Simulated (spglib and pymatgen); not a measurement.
An unreduced description of a crystal follows.

```
CELL_PARAMETERS angstrom
      0.00000     0.00000     9.87907
     -6.02686     2.00895     4.93954
      2.00895    -2.00895     4.93954
ATOMIC_POSITIONS crystal
  Rh 0.27626 0.99451 0.25179
  Rh 0.77626 0.99451 0.25179
  Si 0.40528 0.49451 0.75179
  Si 0.64724 0.49451 0.75179
  Tm 0.02626 0.49451 0.75179
```

Problem. Reduce this cell to its standard setting and name the space group.

Solution. Tetragonal, point group 4/mmm, Pearson symbol tI10; the primitive cell holds 5 atoms. Sites, in one of the equivalent choices of origin:

Space group I4/mmm (No. 139); a = 4.0179 Å, b = 4.0179 Å, c = 9.8791 Å, α = 90.00°, β = 90.00°, γ = 90.00°

```csv
atom,site,symmetry,x,y,z
Tm,2a,4/mmm,0.0000,0.0000,0.0000
Si,4e,4mm,0.0000,0.0000,0.3790
Rh,4d,-4m2,0.0000,0.5000,0.2500
```

Coordinates from mp-8528 of the Materials Project (computed, not measured). By spglib and pymatgen, symprec 0.01 Å.
